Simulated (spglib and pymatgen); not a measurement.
**DyCoC structure problem**

An unreduced description of a crystal follows.

```
CELL_PARAMETERS angstrom
      3.62380     0.00000     6.87320
      3.62380     3.62380     6.87320
     -3.62380    -3.62380     0.00000
ATOMIC_POSITIONS crystal
  C  0.23939 0.06767 0.15331
  C  0.23939 0.56767 0.15331
  Co 0.73939 0.56767 0.15331
  Co 0.73939 0.06767 0.65331
  Dy 0.73939 0.31767 0.40331
  Dy 0.73939 0.81767 0.90331
```

Problem. What is the symmetry of this crystal? Give space group, standard cell and sites.

Solution. Tetragonal, point group 4/mmm, Pearson symbol tP6; the primitive cell holds 6 atoms. Sites, in one of the equivalent choices of origin:

Space group P4₂/mmc (No. 131); a = b = 3.624 Å, c = 6.873 Å, α = β = γ = 90.00°

| atom | site | symmetry | x | y | z |
|---|---|---|---|---|---|
| Dy | 2e | -4m2 | 0.0000 | 0.0000 | 0.2500 |
| Co | 2b | mmm. | 0.5000 | 0.5000 | 0.5000 |
| C | 2c | mmm. | 0.0000 | 0.5000 | 0.0000 |

The structure is the DFT-relaxed one (GGA, GGA+U or r2SCAN) of Materials Project entry mp-20350. (spglib and pymatgen; tolerance 0.01 Å.)
